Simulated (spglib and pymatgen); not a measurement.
**SrV$_{4}$(Bi$_{3}$O$_{10}$)$_{2}$: one structure**

Here is the system:

```yaml
crystal:
  lattice:
    - [7.13862, 0.00000, 0.00000]
    - [-3.00458, 7.36400, 0.00000]
    - [-0.70306, -3.12566, 8.72296]
  atoms:
    - { symbol: Sr, position: [0.00000, 0.50000, 0.00000] }
    - { symbol: V, position: [0.05280, 0.77520, 0.75680] }
    - { symbol: V, position: [0.94720, 0.22480, 0.24320] }
    - { symbol: V, position: [0.65410, 0.10330, 0.73900] }
    - { symbol: V, position: [0.34590, 0.89670, 0.26100] }
    - { symbol: Bi, position: [0.65810, 0.37410, 0.48590] }
    - { symbol: Bi, position: [0.34190, 0.62590, 0.51410] }
    - { symbol: Bi, position: [0.43180, 0.29760, 0.08040] }
    - { symbol: Bi, position: [0.56820, 0.70240, 0.91960] }
    - { symbol: Bi, position: [0.19720, 0.21210, 0.66950] }
    - { symbol: Bi, position: [0.80280, 0.78790, 0.33050] }
    - { symbol: O, position: [0.83530, 0.97570, 0.16690] }
    - { symbol: O, position: [0.16470, 0.02430, 0.83310] }
    - { symbol: O, position: [0.53340, 0.87500, 0.37210] }
    - { symbol: O, position: [0.46660, 0.12500, 0.62790] }
    - { symbol: O, position: [0.76520, 0.31880, 0.24390] }
    - { symbol: O, position: [0.23480, 0.68120, 0.75610] }
    - { symbol: O, position: [0.37470, 0.13370, 0.31370] }
    - { symbol: O, position: [0.62530, 0.86630, 0.68630] }
    - { symbol: O, position: [0.94340, 0.70320, 0.56660] }
    - { symbol: O, position: [0.05660, 0.29680, 0.43340] }
    - { symbol: O, position: [0.35370, 0.80600, 0.07310] }
    - { symbol: O, position: [0.64630, 0.19400, 0.92690] }
    - { symbol: O, position: [0.89210, 0.25490, 0.72370] }
    - { symbol: O, position: [0.10790, 0.74510, 0.27630] }
    - { symbol: O, position: [0.55000, 0.53060, 0.36670] }
    - { symbol: O, position: [0.45000, 0.46940, 0.63330] }
    - { symbol: O, position: [0.67040, 0.58820, 0.10210] }
    - { symbol: O, position: [0.32960, 0.41180, 0.89790] }
    - { symbol: O, position: [0.86940, 0.66730, 0.85160] }
    - { symbol: O, position: [0.13060, 0.33270, 0.14840] }
```

Task: Determine the space group and list the independent atoms.

Result: Triclinic, point group -1, Pearson symbol aP31; the primitive cell holds 31 atoms. Sites, in one of the equivalent choices of origin:

Space group P-1 (No. 2); a = 7.1386 Å, b = 7.9534 Å, c = 9.2927 Å, α = 106.43°, β = 94.34°, γ = 112.20°

```json
[
 {"atom": "Sr", "site": "1c", "symmetry": "-1", "x": "0.0000", "y": "0.5000", "z": "0.0000"},
 {"atom": "V", "site": "2i", "symmetry": "1", "x": "0.9472", "y": "0.2248", "z": "0.2432"},
 {"atom": "V", "site": "2i", "symmetry": "1", "x": "0.6541", "y": "0.1033", "z": "0.7390"},
 {"atom": "Bi", "site": "2i", "symmetry": "1", "x": "0.3419", "y": "0.6259", "z": "0.5141"},
 {"atom": "Bi", "site": "2i", "symmetry": "1", "x": "0.4318", "y": "0.2976", "z": "0.0804"},
 {"atom": "Bi", "site": "2i", "symmetry": "1", "x": "0.1972", "y": "0.2121", "z": "0.6695"},
 {"atom": "O", "site": "2i", "symmetry": "1", "x": "0.1647", "y": "0.0243", "z": "0.8331"},
 {"atom": "O", "site": "2i", "symmetry": "1", "x": "0.4666", "y": "0.1250", "z": "0.6279"},
 {"atom": "O", "site": "2i", "symmetry": "1", "x": "0.7652", "y": "0.3188", "z": "0.2439"},
 {"atom": "O", "site": "2i", "symmetry": "1", "x": "0.3747", "y": "0.1337", "z": "0.3137"},
 {"atom": "O", "site": "2i", "symmetry": "1", "x": "0.0566", "y": "0.2968", "z": "0.4334"},
 {"atom": "O", "site": "2i", "symmetry": "1", "x": "0.3537", "y": "0.8060", "z": "0.0731"},
 {"atom": "O", "site": "2i", "symmetry": "1", "x": "0.1079", "y": "0.7451", "z": "0.2763"},
 {"atom": "O", "site": "2i", "symmetry": "1", "x": "0.5500", "y": "0.5306", "z": "0.3667"},
 {"atom": "O", "site": "2i", "symmetry": "1", "x": "0.6704", "y": "0.5882", "z": "0.1021"},
 {"atom": "O", "site": "2i", "symmetry": "1", "x": "0.1306", "y": "0.3327", "z": "0.1484"}
]
```

Coordinates from mp-553895 of the Materials Project (computed, not measured). Analysis: spglib and pymatgen, 0.01 Å.
